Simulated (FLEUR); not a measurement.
## Magnetic state of GdO2 from several starts

Aim: find out whether GdO2 carries moments, and which collinear order costs least.

Main program and level: FLEUR MaX-R8.1; PBE with U = 6.7 eV, J = 0.7 eV on Gd f; all-electron FLAPW, Dirac cores, scalar-relativistic bands.

### Step 1. The structure

The structure is tetragonal, space group P4/nmm (No. 129). Conventional cell: a = 3.373 Å, b = 3.373 Å, c = 6.465 Å, α = 90.00°, β = 90.00°, γ = 90.00°. Gd has 9 O at 2.38 to 2.47 Å nearest. Nearest to O lie 4 O at 2.39 Å and 4 Gd at 2.42 Å. O has 5 Gd at 2.38 to 2.47 Å nearest. Farther neighbours and most contacts between anions are not listed.

Coordinates:

```xyz
6
Lattice="3.3734 0.0000 0.0000 0.0000 3.3734 0.0000 0.0000 0.0000 6.4654" Properties=species:S:1:pos:R:3 pbc="T T T"
Gd    0.0000    1.6867    4.7334
Gd    1.6867    0.0000    1.7320
O     0.0000    0.0000    0.0000
O     1.6867    1.6867    0.0000
O     1.6867    0.0000    4.1083
O     0.0000    1.6867    2.3572
```

The cell comes from a database of computed structures and need not be the stable phase.

### Step 2. Order 1, typed as ferro ++

The parallel start comes first: it shows whether parallel moments hold. The U counters the self-interaction that shrinks the moments of a localised shell.

The file n_mmp_mat seeds the f occupations with whole cubic orbitals by Hund's first rule, so that the U acts from the first pass. inpgen writes inp.xml from crystal.txt; cutoffs, mixing, functional, smearing and local orbitals are then set in the file. The k list default-1 (kpts.xml, not shown) is a Γ-centred 6×6×6 mesh; where the ranks do not divide the number of points, some are split in two of half the weight.

File inp.xml:

```
<?xml version="1.0" encoding="UTF-8" standalone="no"?>
<fleurInput fleurInputVersion="0.39">
   <comment>
      GdO2
   </comment>
   <calculationSetup>
      <cutoffs Kmax="3.8" Gmax="11.4" GmaxXC="11.4" numbands="0"/>
      <scfLoop itmax="130" minDistance="0.0001" maxIterBroyd="15" imix="Anderson" alpha="0.05" precondParam="0.0" spinf="2.0" sdNocoIR="T"/>
      <coreElectrons ctail="T" frcor="F" kcrel="0" coretail_lmax="0"/>
      <xcFunctional name="pbe" relativisticCorrections="F"/>
      <magnetism jspins="2"/>
      <soc l_soc="F" theta="0.0" phi="0.0" spav="F"/>
      <expertModes spex="0" secvar="F"/>
      <geometryOptimization l_f="F" forcealpha="1.0" forcemix="BFGS" epsdisp="0.00001" epsforce="0.00001"/>
      <ldaU l_linMix="F" mixParam="0.05" spinf="1.0"/>
   </calculationSetup>
   <cell>
      <bzIntegration valenceElectrons="60.0" mode="hist" fermiSmearingEnergy="0.00183747">
         <kPointListSelection listName="default-1"/>
         <xi:include xmlns:xi="http://www.w3.org/2001/XInclude" href="kpts.xml"> </xi:include>
      </bzIntegration>
      <xi:include xmlns:xi="http://www.w3.org/2001/XInclude" href="sym.xml"> </xi:include>
      <bulkLattice scale="1.0">
         <bravaisMatrix>
            <row-1>    6.3747643142031478     0.0000000000000000     0.0000000000000000</row-1>
            <row-2>    0.0000000000000000     6.3747643142031478     0.0000000000000000</row-2>
            <row-3>    0.0000000000000000     0.0000000000000000    12.2179184339383209</row-3>
         </bravaisMatrix>
      </bulkLattice>
   </cell>
   <atomSpecies>
      <species name="Gadolinium7.000" element="Gd" atomicNumber="64">
         <mtSphere radius="2.8" gridPoints="925" logIncrement="0.014"/>
         <atomicCutoffs lmax="10" lnonsphr="8"/>
         <electronConfig flipSpins="F">
            <coreConfig>(1s1/2) (2s1/2) (2p1/2) (2p3/2) (3s1/2) (3p1/2) (3p3/2) (4s1/2) (3d3/2) (3d5/2) (4p1/2) (4p3/2) (4d3/2) (4d5/2)</coreConfig>
            <valenceConfig>(5s1/2) (5p1/2) (5p3/2) (6s1/2) (4f5/2) (4f7/2) (5d3/2) (5d5/2)</valenceConfig>
            <stateOccupation state="(4f5/2)" spinUp="2.5" spinDown="0.5"/>
            <stateOccupation state="(4f7/2)" spinUp="4.0" spinDown="0.0"/>
            <stateOccupation state="(5d3/2)" spinUp="0.4" spinDown="0.0"/>
            <stateOccupation state="(5d5/2)" spinUp="0.6" spinDown="0.0"/>
         </electronConfig>
         <energyParameters s="6" p="6" d="5" f="4"/>
         <ldaU l="3" U="6.7" J="0.7" l_amf="F"/>
         <lo type="SCLO" l="0" n="5" eDeriv="0"/>
         <lo type="SCLO" l="1" n="5" eDeriv="0"/>
      </species>
      <species name="Oxygen (O)" element="O" atomicNumber="8">
         <mtSphere radius="1.58" gridPoints="523" logIncrement="0.02"/>
         <atomicCutoffs lmax="6" lnonsphr="4"/>
         <electronConfig flipSpins="F">
            <coreConfig>(1s1/2)</coreConfig>
            <valenceConfig>(2s1/2) (2p1/2) (2p3/2)</valenceConfig>
            <stateOccupation state="(2p1/2)" spinUp="0.666667" spinDown="0.666667"/>
            <stateOccupation state="(2p3/2)" spinUp="1.333333" spinDown="1.333333"/>
         </electronConfig>
         <energyParameters s="2" p="2" d="3" f="4"/>
      </species>
   </atomSpecies>
   <atomGroups>
      <atomGroup species="Gadolinium7.000">
         <relPos label="                   1">-1.000/4.000 1.000/4.000 -.2678870000</relPos>
         <relPos label="                   2">1.000/4.000 -1.000/4.000 .2678870000</relPos>
         <force calculate="T" relaxXYZ="TTT"/>
      </atomGroup>
      <atomGroup species="Oxygen (O)">
         <relPos label="                   3">-1.000/4.000 -1.000/4.000 .0000000000</relPos>
         <relPos label="                   4">1.000/4.000 1.000/4.000 .0000000000</relPos>
         <force calculate="T" relaxXYZ="TTT"/>
      </atomGroup>
      <atomGroup species="Oxygen (O)">
         <relPos label="                   5">1.000/4.000 -1.000/4.000 -.3645800000</relPos>
         <relPos label="                   6">-1.000/4.000 1.000/4.000 .3645800000</relPos>
         <force calculate="T" relaxXYZ="TTT"/>
      </atomGroup>
   </atomGroups>
   <output dos="F" band="F" slice="F">
      <bandDOS minEnergy="-.5*Htr" maxEnergy="0.5*Htr" sigma="0.015" storeEVData="T"/>
      <plotting iplot="0" polar="F">
         <plot TwoD="T" vec1="  1.0  0.0  0.0" vec2="  0.0  1.0  0.0" vec3="  0.0  0.0  1.0" zero="  0.0  0.0  0.0" file="plot"/>
      </plotting>
      <moessbauerParams electricFieldGradient="F" isomerShift="F" coreHyperfine="F" valenceHyperfine="F"/>
   </output>
</fleurInput>
```

File crystal.txt:

```
GdO2
&input film=F cartesian=F /
3.37338000000  0.00000000000  0.00000000000
0.00000000000  3.37338000000  0.00000000000
0.00000000000  0.00000000000  6.46544400000
1.8897261246
1.0 1.0 1.0

6
64 0.00000000000  0.50000000000  0.73211300000 : 7.000
64 0.50000000000  0.00000000000  0.26788700000 : 7.000
8 0.00000000000  0.00000000000  0.00000000000
8 0.50000000000  0.50000000000  0.00000000000
8 0.50000000000  0.00000000000  0.63542000000
8 0.00000000000  0.50000000000  0.36458000000

&kpt div1=6 div2=6 div3=6 gamma=T /
```

The run is started by

```sh
$ OMP_NUM_THREADS=1 inpgen -f crystal.txt > inpgen.log  # inp.xml is then edited as shown
$ OMP_NUM_THREADS=1 mpirun -n 4 fleur_MPI > fleur.log
```

Output:

```text
Welcome to FLEUR        (www.flapw.de)
      MaX-Release 8.1          (www.max-centre.eu)

 ========== k-point set info ==========
 Selected k-point list: default-1
 k-point list type: mesh
 6 x 6 x 6
 Number of k points: 40

 ------------Calculation Setup---------------------------
 Number of MPI-tasks      :            4
 Number of PE/node        :            4
 Number of OMP-threads    :            1
 k-points in parallel     :            4
 pe's per k-point         :            1
 No of k-point loops      :           10
 Eigenvalue solver        :       lapack
 Number of basis functions:          516
 Approximate size of matrices (H+S) per k-point:         0.004 GB
 --------------------------------------------------------
 Iteration:     1   Distance:      25.52411574 me/bohr^3
 Iteration:     2   Distance:      24.67063819 me/bohr^3
 Iteration:     3   Distance:      19.05346754 me/bohr^3
 Iteration:     4   Distance:      18.68275510 me/bohr^3
 Iteration:     5   Distance:      13.43959131 me/bohr^3
 Iteration:     6   Distance:      18.54441262 me/bohr^3
 Iteration:     7   Distance:      13.62248466 me/bohr^3
 Iteration:     8   Distance:       7.77403381 me/bohr^3
 Iteration:     9   Distance:       7.58901486 me/bohr^3
 Iteration:    10   Distance:       5.21530919 me/bohr^3
[... 21 iterations left out ...]
 Iteration:    32   Distance:       0.00267986 me/bohr^3
 Iteration:    33   Distance:       0.00153090 me/bohr^3
 Iteration:    34   Distance:       0.00453534 me/bohr^3
 Iteration:    35   Distance:       0.00090942 me/bohr^3
 Iteration:    36   Distance:       0.00044908 me/bohr^3
 Iteration:    37   Distance:       0.00091088 me/bohr^3
 Iteration:    38   Distance:       0.00017970 me/bohr^3
 Iteration:    39   Distance:       0.00010562 me/bohr^3
 Iteration:    40   Distance:       0.00037134 me/bohr^3
 Iteration:    41   Distance:       0.00006511 me/bohr^3

 ********************************************************************
 Run finished successfully
 Stop message:
   all done
 ********************************************************************

--- out.xml (last complete iteration) ---
<iteration numberForCurrentRun="   41" overallNumber="   41">
         [... left out ...]
         <bandgap value="0.0106885198" units="eV"/>
         <sumValenceSingleParticleEnergies value="-5.5833861548" units="Htr"/>
         <FermiEnergy value="0.2949178982" units="Htr"/>
         <valenceDensity>
            <mtCharges spin="1">
               <mtCharge atomType="1" total="11.5971397" s="1.0783229" p="3.0344009" d="0.4248465" f="7.0312433"/>
               <mtCharge atomType="2" total="2.4543276" s="0.8036803" p="1.6464445" d="0.0035693" f="0.0005093"/>
               <mtCharge atomType="3" total="2.5137283" s="0.7818969" p="1.7288788" d="0.0024673" f="0.0004025"/>
            </mtCharges>
            <mtCharges spin="2">
               <mtCharge atomType="1" total="4.5862309" s="1.0704255" p="3.0129698" d="0.3691419" f="0.1048488"/>
               <mtCharge atomType="2" total="2.4889445" s="0.8056878" p="1.6795021" d="0.0032251" f="0.0004271"/>
               <mtCharge atomType="3" total="2.5591710" s="0.7853856" p="1.7713345" d="0.0020740" f="0.0003161"/>
            </mtCharges>
            <spinDependentCharge spin="1" total="36.9694050" interstitial="3.8390137" mtSpheres="33.1303913"/>
            <spinDependentCharge spin="2" total="23.0305950" interstitial="3.7619021" mtSpheres="19.2686929"/>
            <totalCharge value="60.0000000000"/>
         </valenceDensity>
         [... left out ...]
         <allElectronCharges>
            <spinDependentCharge spin="1" total="86.9694050" interstitial="3.8390224" mtSpheres="83.1303825"/>
            <spinDependentCharge spin="2" total="73.0305950" interstitial="3.7619133" mtSpheres="69.2686817"/>
            <totalCharge value="159.9999999805"/>
         </allElectronCharges>
         <magneticMomentsInMTSpheres units="muBohr">
            <globalMagMoment atomType="1" vec="0.00000   0.00000   7.01091"/>
            <localMagMoment atomType="1" vec="0.00000   0.00000   7.01091"/>
            <globalMagMoment atomType="2" vec="0.00000   0.00000  -0.03462"/>
            <localMagMoment atomType="2" vec="0.00000   0.00000  -0.03462"/>
            <globalMagMoment atomType="3" vec="0.00000   0.00000  -0.04544"/>
            <localMagMoment atomType="3" vec="0.00000   0.00000  -0.04544"/>
         </magneticMomentsInMTSpheres>
         <moessbauerParams unitsHFF="kG" unitsIS="e/bohr^3" unitsEFG="Htr/bohr^2">
         </moessbauerParams>
         <totalEnergy value="   -22862.3657482710" units="Htr">
            <sumOfEigenvalues value="   -14022.9932861551">
               <coreElectrons value="-14017.4099000003"/>
               <valenceElectrons value="-5.5833861548"/>
            </sumOfEigenvalues>
            <densityCoulombPotentialIntegral value="-38227.6587899309"/>
            <densityEffectivePotentialIntegral value="-38926.2941818311"/>
            <chargeDenXCDenIntegral value="-535.0211218438"/>
            <FockExchangeEnergyValence value="0.0000000000"/>
            <FockExchangeEnergyCore value="0.0000000000"/>
            <atomTypeDependentContributions atomType="1">
               <electronNucleiInteractionDifferentMTs value="27689.1203216091"/>
               <MadelungTerm value="-63.0736859461"/>
            </atomTypeDependentContributions>
            <atomTypeDependentContributions atomType="2">
               <electronNucleiInteractionDifferentMTs value="174.8564140402"/>
               <MadelungTerm value="-8.0300895598"/>
            </atomTypeDependentContributions>
            <atomTypeDependentContributions atomType="3">
               <electronNucleiInteractionDifferentMTs value="175.7081812654"/>
               <MadelungTerm value="-7.5851185373"/>
            </atomTypeDependentContributions>
            <dftUCorrection value="-1.5576838202"/>
            <tkbTimesEntropy value="0.0006839327"/>
            <freeEnergy value="-22862.3664322037"/>
            <extrapolationTo0K value="-22862.3660902373"/>
         </totalEnergy>
         <ldaUDensityMatrix>
            <densityMatrixFor spin="1" atomType="1" uIndex="1" l="3" U="6.70000000" J="0.70000000">
               (+1.00325,+0.00000) (+0.00000,+0.00000) (+0.00000,+0.00000) (+0.00000,+0.00000) (-0.00432,+0.00000) (+0.00000,+0.00000) (+0.00000,+0.00000)
               (+0.00000,+0.00000) (+1.00398,+0.00000) (+0.00000,+0.00000) (+0.00000,+0.00000) (+0.00000,+0.00000) (+0.00070,+0.00000) (+0.00000,+0.00000)
               (+0.00000,+0.00000) (+0.00000,+0.00000) (+1.00503,+0.00000) (+0.00000,+0.00000) (+0.00000,+0.00000) (+0.00000,+0.00000) (-0.00432,+0.00000)
               (+0.00000,+0.00000) (+0.00000,+0.00000) (+0.00000,+0.00000) (+1.00674,+0.00000) (+0.00000,+0.00000) (+0.00000,+0.00000) (+0.00000,+0.00000)
               (-0.00432,+0.00000) (+0.00000,+0.00000) (+0.00000,+0.00000) (+0.00000,+0.00000) (+1.00503,+0.00000) (+0.00000,+0.00000) (+0.00000,+0.00000)
               (+0.00000,+0.00000) (+0.00070,+0.00000) (+0.00000,+0.00000) (+0.00000,+0.00000) (+0.00000,+0.00000) (+1.00398,+0.00000) (+0.00000,+0.00000)
               (+0.00000,+0.00000) (+0.00000,+0.00000) (-0.00432,+0.00000) (+0.00000,+0.00000) (+0.00000,+0.00000) (+0.00000,+0.00000) (+1.00325,+0.00000)
            </densityMatrixFor>
            <densityMatrixFor spin="2" atomType="1" uIndex="1" l="3" U="6.70000000" J="0.70000000">
               (+0.01314,+0.00000) (+0.00000,+0.00000) (+0.00000,+0.00000) (+0.00000,+0.00000) (-0.00642,+0.00000) (+0.00000,+0.00000) (+0.00000,+0.00000)
               (+0.00000,+0.00000) (+0.01432,+0.00000) (+0.00000,+0.00000) (+0.00000,+0.00000) (+0.00000,+0.00000) (+0.00205,+0.00000) (+0.00000,+0.00000)
               (+0.00000,+0.00000) (+0.00000,+0.00000) (+0.01558,+0.00000) (+0.00000,+0.00000) (+0.00000,+0.00000) (+0.00000,+0.00000) (-0.00642,+0.00000)
               (+0.00000,+0.00000) (+0.00000,+0.00000) (+0.00000,+0.00000) (+0.01878,+0.00000) (+0.00000,+0.00000) (+0.00000,+0.00000) (+0.00000,+0.00000)
               (-0.00642,+0.00000) (+0.00000,+0.00000) (+0.00000,+0.00000) (+0.00000,+0.00000) (+0.01558,+0.00000) (+0.00000,+0.00000) (+0.00000,+0.00000)
               (+0.00000,+0.00000) (+0.00205,+0.00000) (+0.00000,+0.00000) (+0.00000,+0.00000) (+0.00000,+0.00000) (+0.01432,+0.00000) (+0.00000,+0.00000)
               (+0.00000,+0.00000) (+0.00000,+0.00000) (-0.00642,+0.00000) (+0.00000,+0.00000) (+0.00000,+0.00000) (+0.00000,+0.00000) (+0.01314,+0.00000)
            </densityMatrixFor>
         </ldaUDensityMatrix>
         <ldaUDensityMatrixConvergence>
            <distance spin="1" distance="0.000000"/>
            <distance spin="2" distance="0.000000"/>
         </ldaUDensityMatrixConvergence>
         <densityConvergence units="me/bohr^3">
            <chargeDensity spin="1" distance="0.0000348737"/>
            <chargeDensity spin="2" distance="0.0000430613"/>
            <overallChargeDensity distance="0.0000436042"/>
            <spinDensity distance="0.0000651120"/>
         </densityConvergence>
      </iteration>
```

The job ended after 99 s (4 MPI ranks of Arm Neoverse V1, shared host; peak memory 0.32 GiB).

Spin moment in the muffin-tin sphere by atom:

```csv
atom,spin moment in the muffin-tin sphere (μB)
Gd1,7.01
Gd2,7.01
O3,-0.03
O4,-0.03
O5,-0.05
O6,-0.05
```

This step gave:

- free energy: -622116.6835 eV
- program's band gap on this mesh (in a metal only a level spacing): 0.01069 eV
- magnetization: 13.94 μB
- final state: ferromagnetic

After 41 cycles the largest moment stands at 7.01 μB.

(Continued in part 2 of 3.)

[Logs and program files are shortened in this print: banners, set-up blocks, solver, clock and traceback lines can be left out without a mark of their own.]

[Logs are printed without paths, hosts, clocks, repeated set-up lines and the standing remarks that a program may print on its own settings, such as how far it seeks lower states.]

[Hosts, paths, dates, database ids (printed as entryN), source tags and the programs' standing remarks are cut or masked in the printed files.]

[Where a cell is said to come from a database of computed structures, the database is the Materials Project.]
